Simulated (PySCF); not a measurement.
Gas-phase reaction: 4 SiH3F + 3 CH3CHF2 → 2 (CH3)3SiF + 2 SiF4 + 3 H2

Method: PySCF energies (xtb for GFN2) plus ideal-gas RRHO corrections (1 bar). † marks an energy on the PBE0/def2-TZVP geometry and frequencies; other levels use their own. MP2 and CCSD(T) freeze the core. 6-31G* has spherical d functions here. All species are closed-shell singlets. MP2 isn't extrapolated to the basis-set limit; its ΔH°(298 K) is -1229.3 kJ in def2-SVP and -1439.8 kJ in def2-TZVPP. CCSD(T) isn't extrapolated to the basis-set limit. The harmonic model lacks anharmonicity and excited electronic states, which grow with temperature; levels with a mode under 35 cm⁻¹ are left out. Internal rotation in CH3CHF2, (CH3)3SiF is treated as a harmonic vibration of one conformer, which makes the entropy rough.

ΔH° and ΔS° at 298 K: CCSD(T)/def2-SVP† -1143 kJ, -133 J/K; GFN2-xTB -463 kJ, -93 J/K; HF/6-31G* -1206 kJ, -137 J/K; MP2/def2-SVP† -1229 kJ, -133 J/K; MP2/def2-TZVPP† -1440 kJ, -133 J/K; PBE/def2-TZVP† -1271 kJ, -133 J/K.

With the heat capacities included, give log10 K (1 bar) at 500, 600, 800, 1600, 2500 K from CCSD(T)/def2-SVP†, GFN2-xTB, HF/6-31G*, MP2/def2-SVP†, MP2/def2-TZVPP†, PBE/def2-TZVP†.


```tsv
T (K)	CCSD(T)/def2-SVP†	GFN2-xTB	HF/6-31G*	MP2/def2-SVP†	MP2/def2-TZVPP†	PBE/def2-TZVP†
500	113.0	43.9	119.4	122.0	144.0	126.3
600	93.5	36.1	98.8	101.0	119.3	104.6
800	69.3	26.5	73.3	74.9	88.7	77.6
1600	33.4	12.3	35.5	36.2	43.0	37.5
2500	20.5	7.2	22.1	22.3	26.7	23.2
```
